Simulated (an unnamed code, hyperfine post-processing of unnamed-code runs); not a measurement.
# Hyperfine shifts in LiFeP3O9 from spin-polarised DFT, part 2 of 2

Aim: the shifts that the unpaired electrons of Fe give to the NMR lines of 7Li, 31P and 17O in LiFeP3O9 at 330 K.

DFT, PBEsol+U, plane-wave PAW, default files, collinear spin, scalar-relativistic.

So far. Step 2 (All moments parallel): Spin density in the ac plane at fractional y = 0.015, with atoms of Fe and O within 0.2 Å of it.

### 3. Reversing single moments

Above the ordering point the moments are not free: their couplings set the Weiss constant, which scales every shift. Reversing one ion measures these couplings, and shows at once how much of each shift that ion sends.

input.yaml

```yaml
crystal:
  lattice:
    - [10.32037636, 5.95847206, 4.53011778]
    - [-5.16018818, 2.97923603, 2.26505889]
    - [0.0, -5.95847207, 2.26505889]
  atoms:
    - { symbol: Fe, position: [0.5072703442, 1.0145838657, 1.0145365912], spin: -3.5 }
    - { symbol: Fe, position: [1.0072703442, 1.0145838657, 1.0145365912], spin: 3.5 }
    - { symbol: P, position: [0.4779016822, 0.0865542404, 0.5123742246] }
    - { symbol: P, position: [0.9779016822, 0.0865542404, 0.5123742246] }
    - { symbol: P, position: [0.2561862532, 0.955755819, 0.0865564278] }
    - { symbol: P, position: [0.7561862532, 0.955755819, 0.0865564278] }
    - { symbol: P, position: [0.0432689535, 0.5123791162, 0.9557835336] }
    - { symbol: P, position: [0.5432689535, 0.5123791162, 0.9557835336] }
    - { symbol: O, position: [0.3643433396, 0.1287711625, 0.3626009898] }
    - { symbol: O, position: [0.8643433396, 0.1287711625, 0.3626009898] }
    - { symbol: O, position: [0.1810402617, 0.0879512184, 0.032220735] }
    - { symbol: O, position: [0.6810402617, 0.0879512184, 0.032220735] }
    - { symbol: O, position: [0.4329454288, 0.9164555397, 0.6180487001] }
    - { symbol: O, position: [0.9329454288, 0.9164555397, 0.6180487001] }
    - { symbol: O, position: [0.1813051722, 0.7286537213, 0.1287964957] }
    - { symbol: O, position: [0.6813051722, 0.7286537213, 0.1287964957] }
    - { symbol: O, position: [0.4582427486, 0.6181158737, 0.8659181368] }
    - { symbol: O, position: [0.9582427486, 0.6181158737, 0.8659181368] }
    - { symbol: O, position: [0.0160873214, 0.3620800867, 0.0879726815] }
    - { symbol: O, position: [0.5160873214, 0.3620800867, 0.0879726815] }
    - { symbol: O, position: [0.0440327264, 0.0322853972, 0.3621420029] }
    - { symbol: O, position: [0.5440327264, 0.0322853972, 0.3621420029] }
    - { symbol: O, position: [0.3090332327, 0.865863174, 0.9164668696] }
    - { symbol: O, position: [0.8090332327, 0.865863174, 0.9164668696] }
    - { symbol: O, position: [0.0643826273, 0.3626188592, 0.728685152] }
    - { symbol: O, position: [0.5643826273, 0.3626188592, 0.728685152] }
    - { symbol: Li, position: [0.3210014082, 0.642014926, 0.6419804594] }
    - { symbol: Li, position: [0.8210014082, 0.642014926, 0.6419804594] }
magnetization:
  spin_polarized: true
kpoints:
  mp_grid: { grid: [3, 5, 5] }
scf:
  lower_state_search: "off"
  occupations: { method: fermi_dirac, width: 0.02 }
hamiltonian:
  xc: pbesol
  hubbard: [{ species: Fe, l: d, u_eff: 5.3 }]
output:
  efg:
    contact_densities: true
    quadrupole_moments_barn: { O: -0.02558, Li: -0.0401 }
  forces: false
```

The run is started by

```
$ dft run input.yaml --threads 4 --pin off --max-ram 16384MiB --backend cpu --events-out ev --progress --plain --runs-dir out
```

The program printed:

```text
[a pick of lines, long numbers rounded; other set-up, energy and force rows are left out]
[...]
atom   1  Fe V_zz =   -20.189340   η = 0.0187   by run symmetry: allowed
[...]
atom   2  Fe V_zz =   -20.189340   η = 0.0187   by run symmetry: allowed
[...]
atom   3  P  V_zz =    -6.991700   η = 0.5090   by run symmetry: allowed
[...]
atom   4  P  V_zz =    -6.991700   η = 0.5090   by run symmetry: allowed
[...]
atom   5  P  V_zz =    -6.988061   η = 0.5094   by run symmetry: allowed
[...]
atom   6  P  V_zz =    -6.988061   η = 0.5094   by run symmetry: allowed
[...]
atom   7  P  V_zz =    -6.986409   η = 0.5092   by run symmetry: allowed
[...]
atom   8  P  V_zz =    -6.986409   η = 0.5092   by run symmetry: allowed
[...]
atom   9  O  V_zz =   +12.616677   η = 0.5516   by run symmetry: allowed   C_q = -7.8037 MHz
[...]
atom  12  O  V_zz =    +8.673772   η = 0.2609   by run symmetry: allowed   C_q = -5.3649 MHz
[...]
atom  13  O  V_zz =    +8.947038   η = 0.3902   by run symmetry: allowed   C_q = -5.5339 MHz
[...]
atom  14  O  V_zz =    +8.947038   η = 0.3902   by run symmetry: allowed   C_q = -5.5339 MHz
[...]
atom  15  O  V_zz =   +12.616914   η = 0.5518   by run symmetry: allowed   C_q = -7.8038 MHz
[...]
atom  16  O  V_zz =   +12.616914   η = 0.5518   by run symmetry: allowed   C_q = -7.8038 MHz
[...]
atom  23  O  V_zz =    +8.948643   η = 0.3899   by run symmetry: allowed   C_q = -5.5349 MHz
[...]
atom  24  O  V_zz =    +8.948643   η = 0.3899   by run symmetry: allowed   C_q = -5.5349 MHz
[...]
atom  25  O  V_zz =   +12.617412   η = 0.5514   by run symmetry: allowed   C_q = -7.8041 MHz
[...]
atom  26  O  V_zz =   +12.617412   η = 0.5514   by run symmetry: allowed   C_q = -7.8041 MHz
[...]
atom  27  Li V_zz =    +0.188164   η = 0.0012   by run symmetry: allowed   C_q = -0.1824 MHz
[...]
atom  28  Li V_zz =    +0.188164   η = 0.0012   by run symmetry: allowed   C_q = -0.1824 MHz
[...]
Occupation matrices written to <dir>
```

Elapsed: 2.3 min, on 4 threads of Arm Neoverse V1, shared host; peak memory 3.2 GiB; 9.3 min of CPU time.

The parallel state has -23848.4619 eV at zero smearing. Each flip reverses one ion with all its periodic images. It gives an energy and, by half the change of the contact field, the share of that set of ions in each shift at 330 K (ppm; atoms of one site can get unlike shares):

```tsv
atom reversed	energy (eV)	change (meV)	Li	P	O(1)	O(2)	O(3)
Fe1	-23848.4621	-0.2	-73 / 6.3	-3.8 to 5090, 6 values	19 to 753, 6 values	8.4 to 13000, 5 values	14 to 10800, 5 values
```

In mean-field theory Θ = ΔE (S + 1) / (6 S k_B): Θ = -1 K. Couplings between an ion and its own images are missing, and in this cell images lie no farther than 1.2 times the shortest distance between magnetic ions, so couplings that may matter are lost and this Θ is not relied on. Θ = 0 is used for the shifts.

### 4. Other levels of theory

Spin transfer to the ligands hangs on how far the functional delocalises the open shell, so other levels show how much the fields depend on it.

Contact fields (T) with all moments parallel; times on 4 threads of Arm Neoverse V1, shared host. Each level takes the cutoff that its files ask for.

```tsv
level	moment (μB)	time	Li	P	O(1)	O(2)	O(3)
PBEsol +U Fe 5.3 eV	8.00	4.4 min	-0.0164	1.25	0.189	3.19	2.66
r2SCAN +U Fe 2.5 eV	8.00	13 min	-0.0218	1.26	0.199	4.03	3.15
r2SCAN	8.00	9.2 min	-0.0247	1.33	0.225	4.63	3.50
```

### 5. Shifts at temperature

The shift is δ = B · g μB (S + 1) / (3 k_B (T − Θ)) with g = 2; at 330 K and Θ = 0 K one tesla gives 4071 ppm. The anisotropy is a sum over point dipoles on the Fe ions, scaled alike; on atoms bound to Fe, spin in their own p shell adds an anisotropy that this leaves out.

```tsv
site	nucleus	δ_iso (ppm)	reduced anisotropy (ppm)	asymmetry
Li	7Li	-67	2000	0.00
P	31P	5070	1400	0.09
O(1)	17O	771	577	0.83
O(2)	17O	13000	3510	0.01
O(3)	17O	10800	2890	0.03
```

The reduced anisotropy is δ_zz − δ_iso, with zz the principal value farthest from δ_iso. The Weiss constant adds its own doubt: exchange couplings from semilocal functionals with a U can miss even their sign, and a Θ lower by 100 K would lower every shift by 23 %.

7Li MAS at 9.4 T (155.6 MHz), 62.5 kHz, 330 K; contact and dipolar shift alone, no orbital or quadrupolar part; lines under 1.5 % of the strongest are left out. Lines of the NMR spectrum (strongest = 100):

```tsv
position (ppm)	label	intensity
-1673.9	Li -4	3.9
-1272.1	Li -3	23
-870.3	Li -2	95
-468.6	Li -1	100
-66.8	Li centre	51
335.0	Li +1	11
736.8	Li +2	56
1138.6	Li +3	34
1540.4	Li +4	23
1942.2	Li +5	8.3
2344.0	Li +6	2.6
```

31P MAS at 9.4 T (162.2 MHz), 62.5 kHz, 330 K; contact and dipolar shift alone, no orbital or quadrupolar part; lines under 1.5 % of the strongest are left out. Lines of the NMR spectrum (strongest = 100):

```tsv
position (ppm)	label	intensity
3918.4	P -3	4.4
4303.9	P -2	33
4689.3	P -1	100
5074.7	P centre	54
5460.1	P +1	25
5845.5	P +2	43
6230.9	P +3	15
6616.3	P +4	5.4
```

### 6. What came out

```
spin of Fe                                   : 2.00
Weiss constant, mean field (rough, not used) : -1 K
7Li contact shift at 330 K, Θ = 0 K          : -67 ppm
31P contact shift at 330 K, Θ = 0 K          : 5070 ppm
17O contact shift at 330 K, Θ = 0 K          : 771, 13000, 10800 ppm
```

**Reading.** At 330 K the Fe moments shift 7Li on Li by -67 ppm, 31P on P by 5070 ppm, 17O on O(1) by 771 ppm, 17O on O(2) by 13000 ppm and 17O on O(3) by 10800 ppm, scaled with a pure Curie law. No measured Weiss constant is at hand, and the one from single flips is too rough to scale with, so the shifts are given for a pure Curie law; each 30 K of Θ would move them by about 9 %. Over the levels shown that keep the moment, the field at Li runs from -0.0247 T (r2SCAN) to -0.0164 T (PBEsol +U Fe 5.3 eV). 1 further run of this session (trial settings, or flips that did not finish) is not shown. The shift of Li is negative: the spin density at the nucleus is opposite to the Fe moments, the mark of spin polarisation outweighing delocalisation. All this holds only well above the ordering temperature and the strongest exchange, neither of which is computed. The orbital (chemical) shift and the pseudocontact shift from g anisotropy are not included. The moment is taken as spin only; Fe in this state can carry an orbital part, which raises the real effective moment. For anions bound to the magnetic ion the point-dipole anisotropy lacks the spin in their own p orbitals, and their lines are broad and relax fast. The dipole sum is for a spherical crystallite; bulk susceptibility, which broadens real lines, and quadrupolar couplings are left out.

[Logs are printed without paths, hosts, clocks, repeated set-up lines and the standing remarks that a program may print on its own settings, such as how far it seeks lower states.]

[Hosts, paths, dates, database ids (printed as entryN), source tags and the programs' standing remarks are cut or masked in the printed files.]
